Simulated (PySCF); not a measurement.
Gas-phase reaction: 3 GeO + 3 GeCl4 → 6 GeCl2 + O3

Method: PySCF energies plus ideal-gas RRHO corrections (1 bar). † marks an energy on the PBE0/def2-TZVP geometry and frequencies; other levels use their own. CCSD(T) freezes the core. 6-31G* has spherical d functions here. All species are closed-shell singlets. B3LYP is the form with VWN-RPA correlation. Ge: all electrons, no relativistic terms. CCSD(T) isn't extrapolated to the basis-set limit; its ΔH°(298 K) is 845.6 kJ in def2-SVP and 835.8 kJ in def2-TZVPP. The harmonic model lacks anharmonicity and excited electronic states, which grow with temperature; levels with a mode under 35 cm⁻¹ are left out. Strong static correlation: O3. Warning, large T1 diagnostic: GeO, O3 (CCSD(T)/def2-SVP†).

ΔH° and ΔS° at 298 K: B3LYP/6-31G* 550 kJ, 293 J/K; CCSD(T)/def2-SVP† 846 kJ, 292 J/K; HF/def2-TZVP† 806 kJ, 292 J/K.

Task: With the heat capacities included, give log10 K (1 bar) at 500, 800, 1200, 1800, 2000 K from B3LYP/6-31G*, CCSD(T)/def2-SVP†, HF/def2-TZVP†.

Result: 
```csv
T (K),B3LYP/6-31G*,CCSD(T)/def2-SVP†,HF/def2-TZVP†
500,-42.3,-73.2,-69.1
800,-21.1,-40.4,-37.9
1200,-9.5,-22.4,-20.7
1800,-2.0,-10.6,-9.5
2000,-0.5,-8.3,-7.3
```
